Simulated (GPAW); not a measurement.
## A self-consistent single point of Ge (Fd-3m, 2 atoms in the cell) with GPAW

Method of the run: PBE, GPAW PAW datasets PBE (gpaw-data 1.0.1) (plane waves; GPAW).

Input as run:

```python
from ase import Atoms
from ase.units import GPa
from gpaw import GPAW

atoms = Atoms(['Ge', 'Ge'],
              cell=[[0.000000, 2.843145, 2.843145],
                    [2.843145, 0.000000, 2.843145],
                    [2.843145, 2.843145, 0.000000]],
              positions=[[0.000000, 0.000000, 0.000000],
                         [1.421572, 1.421572, 1.421572]],
              pbc=True)

calc = GPAW(mode={'name': 'pw', 'ecut': 600},
            xc='PBE',
            kpts={'size': (8, 8, 8), 'gamma': True},
            occupations={'name': 'fermi-dirac', 'width': 0.01},
            nbands=-4,
            convergence={'forces': 0.001, 'bands': -2},
            symmetry={'symmorphic': False, 'tolerance': 0.0005},
            maxiter=120)

atoms.calc = calc

energy = atoms.get_potential_energy()
print('Energy (eV):', round(energy, 6))
forces = atoms.get_forces()
print('Forces (eV/Ang):')
print(forces.round(5))
stress = atoms.get_stress()
print('Stress (GPa, Voigt):', (stress / GPa).round(4))
```

The program printed (abridged):

```
Input parameters:
  convergence: {bands: -2,
                forces: 0.001}
  kpts: {gamma: True,
         size: (8, 8, 8)}
  maxiter: 120
  mode: {ecut: 600,
         name: pw}
  nbands: -4
  occupations: {name: fermi-dirac,
                width: 0.01}
  symmetry: {symmorphic: False,
             tolerance: 0.0005}
  xc: PBE

species:
  Ge:
    name: Germanium
    Z: 32.0
    valence: 4
    core: 28
    charge: 0.0
    file: Ge.PBE.gz

    # Using partial waves for Ge as LCAO basis

Reference energy: -114195.275705  # eV

Spin-paired calculation

Convergence criteria:
 Maximum [total energy] change in last 3 cyles: 0.0005 eV / valence electron
 Maximum integral of absolute [dens]ity change: 0.0001 electrons / valence electron
 Maximum integral of absolute [eigenst]ate change: 4e-08 eV^2 / valence electron
 Maximum change in the atomic [forces] across last 2 cycles: 0.001 eV/Ang OR
Maximum error relative to the maximum force is below inf
 Maximum number of scf [iter]ations: 120

Symmetries present (total): 48
Symmetries with fractional translations: 24
512 k-points: 8 x 8 x 8 Monkhorst-Pack grid + [1/16,1/16,1/16]
29 k-points in the irreducible part of the Brillouin zone
       k-points in crystal coordinates                weights
   0:     0.00000000    0.00000000    0.00000000          1/512
   1:     0.12500000    0.12500000    0.00000000          6/512
   2:     0.12500000    0.12500000    0.12500000          8/512
   [... 7 lines left out ...]
          ...
  28:     0.50000000    0.50000000    0.50000000          4/512

Wave functions: Plane wave expansion
  Cutoff energy: 600.000 eV
  Number of coefficients (min, max): 1471, 1543
  Pulay-stress correction: 0.000000 eV/Ang^3 (de/decut=0.000000)

Occupation numbers: Fermi-Dirac:
  width: 0.0100  # eV

Eigensolver

Densities:
  Coarse grid: 24*24*24 grid
  Fine grid: 48*48*48 grid
  Total Charge: 0.000000

Density mixing:
  Method: separate
  Backend: pulay
  Linear mixing parameter: 0.05
  old densities: 5
  Damping of long wavelength oscillations: 50

Hamiltonian:
  XC and Coulomb potentials evaluated on a 48*48*48 grid
  External potential:
    NoExternalPotential

XC parameters: PBE with 2 nearest neighbor stencil

Number of atoms: 2
Number of atomic orbitals: 8
Number of bands in calculation: 8
Number of valence electrons: 8
Bands to converge: 6

Density initialized from atomic densities
  8 bands from LCAO basis set

Atomic positions and initial magnetic moments

Positions:
   0 Ge     0.000000    0.000000    0.000000    ( 0.0000,  0.0000,  0.0000)
   1 Ge     1.421572    1.421572    1.421572    ( 0.0000,  0.0000,  0.0000)

Unit cell:
           periodic     x           y           z      points  spacing
  1. axis:    yes    0.000000    2.843145    2.843145    24     0.1368
  2. axis:    yes    2.843145    0.000000    2.843145    24     0.1368
  3. axis:    yes    2.843145    2.843145    0.000000    24     0.1368

  Lengths:   4.020814   4.020814   4.020814
  Angles:   60.000000  60.000000  60.000000

Effective grid spacing dv^(1/3) = 0.1493

     iter     time        total  log10-change:
                         energy   eigst   dens  force
iter:   1 --:--:--    -9.039761   +0.22
iter:   2 --:--:--    -9.039172   -1.37  -0.89
iter:   3 --:--:--    -9.044885   -1.63  -0.91
iter:   4 --:--:--    -9.017850   -2.73  -1.09
iter:   5 --:--:--    -9.017450   -3.68  -1.58
iter:   6 --:--:--    -9.009996   -2.99  -1.61
iter:   7 --:--:--    -9.010000   -4.37  -2.67
iter:   8 --:--:--    -9.009938c  -5.42  -2.65
iter:   9 --:--:--    -9.009939c  -6.33  -2.94
iter:  10 --:--:--    -9.009936c  -5.81  -3.11
iter:  11 --:--:--    -9.009936c  -7.01  -3.80
iter:  12 --:--:--    -9.009936c  -6.45  -3.63
iter:  13 --:--:--    -9.009935c  -7.31  -3.66
iter:  14 --:--:--    -9.009935c  -8.28c -4.65c
iter:  15 --:--:--    -9.009935c  -9.59c -4.78c -16.32c

Converged after 15 iterations.

Dipole moment: (-3.192680, -3.192680, -3.192680) |e|*Ang

Energy contributions relative to reference atoms: (reference = -114195.275705)

Kinetic:        +24.397872
Potential:      -21.890803
External:        +0.000000
XC:             -11.522889
Entropy (-ST):   -0.000075
Local:           +0.005922
SIC:             +0.000000
--------------------------
Free energy:     -9.009973
Extrapolated:    -9.009935

Showing only first 2 kpts
 Kpt  Band  Eigenvalues  Occupancy
  0     2      5.81906    1.33623
  0     3      5.81907    1.33575
  0     4      5.81907    1.33575
  0     5      8.37081    0.00000

  1     2      4.95956    2.00000
  1     3      4.95957    2.00000
  1     4      7.72939    0.00000
  1     5      8.01095    0.00000

Fermi level: 5.82606

No gap
No difference between direct/indirect transitions
Energy (eV): -9.009935

Forces in eV/Ang:
  0 Ge   -0.00000   -0.00000   -0.00000
  1 Ge    0.00000    0.00000    0.00000

Stress tensor:
    -0.017531     0.000000    -0.000000
     0.000000    -0.017531    -0.000000
    -0.000000    -0.000000    -0.017531
Stress (GPa, Voigt): [-2.8088 -2.8088 -2.8088 -0.     -0.      0.    ]
```

The run converged in 15 iterations. GPAW prints stress with tension positive.

The starting cell has typed, rounded lattice constants, without a prior relaxation at this level. Its lattice was rescaled by up to half a per cent.
